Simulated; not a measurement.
# Convergence study of the k-point mesh for MgSe (I4mm, 2 atoms in the cell)

```
CELL_PARAMETERS angstrom
      0.00000     2.74365     2.74365
      2.74365     0.00000     2.74365
      2.74365     2.74365     0.00000
ATOMIC_POSITIONS crystal
  Mg 0.00911 0.00911 0.99089
  Se 0.50000 0.50000 0.50000
```

Level of theory: PBE, PAW files (plane waves).

Base settings: basis.ecutwfc = 420 eV; kpoints.mp_grid.grid = 8 8 8; hamiltonian.xc = pbe; hamiltonian.pseudopotentials = {kind: paw} (the program's default PAW files); scf.occupations.method = fermi_dirac; scf.occupations.width = 0.02 eV.

The second cell is the first with its lattice scaled by 0.98.

Only quantities that move along the ladder and can be compared are tabulated.

The count of work is k-points × plane waves × bands × iterations; it is no time. 

The starting cell has typed, rounded lattice constants, without a prior relaxation at this level. Its lattice was rescaled by up to half a per cent. One atom was moved a little off its site on purpose. The program's pressure includes its estimate of the finite-basis (Pulay) stress.

```tsv
kpoints.mp_grid.grid	free energy less the last step's (meV/atom)	energy of the compressed cell less the first (meV/atom)	pressure (GPa)	largest difference of a force vector from the last step's (eV/Å)	gap on the mesh (eV)	count of work / last
2 2 2	802.91	73.73	7.17	0.046	1.443	0.0048
3 3 3	146.41	34.38	2.32	0.012	2.430	0.0072
4 4 4	34.18	24.86	1.17	0.004	1.759	0.016
5 5 5	8.95	22.49	0.88	0.001	2.188	0.022
6 6 6	2.59	21.82	0.80	0.000	1.787	0.036
7 7 7	0.80	21.62	0.78	0.000	2.000	0.048
8 8 8	0.26	21.57	0.77	0.000	1.791	0.071
9 9 9	0.09	21.55	0.77	0.000	1.918	0.090
10 10 10	0.03	21.54	0.77	0.000	1.791	0.12
11 11 11	0.01	21.54	0.77	0.000	1.877	0.15
12 12 12	0.00	21.54	0.77	0.000	1.791	0.20
13 13 13	0.00	21.54	0.77	0.000	1.852	0.24
15 15 15	0.00	21.54	0.77	0.000	1.837	0.35
16 16 16	0.00	21.54	0.77	0.000	1.791	0.42
18 18 18	0.00	21.54	0.77	0.000	1.791	0.58
20 20 20	0.00	21.54	0.77	0.000	1.791	0.77
22 22 22	0.00	21.54	0.77	0.000	1.791	1.0
```

Coarsest kpoints.mp_grid.grid that holds the free energy within 1 meV/atom of the last step, with all finer ones: 7 7 7, at 0.048 of the last step's count of work; the step before is off by 2.6 meV/atom.

Coarsest kpoints.mp_grid.grid that holds the energy of the compressed cell less the first within 2 meV/atom of the last step, with all finer ones: 5 5 5, at 0.022 of the last step's count of work; the step before is off by 3.3 meV/atom.

Coarsest kpoints.mp_grid.grid that holds the forces within 0.005 eV/Å of the last step, with all finer ones: 4 4 4, at 0.016 of the last step's count of work; the step before is off by 0.012 eV/Å.

The energy difference between the two cells stays within 1 meV/atom of the last step's from 5 5 5 on, the total only from 7 7 7 on: much of the error is common to both cells and cancels.

The gap on the mesh jumps up and down from mesh to mesh; it is no smooth measure of convergence.

Keys are those of the program.
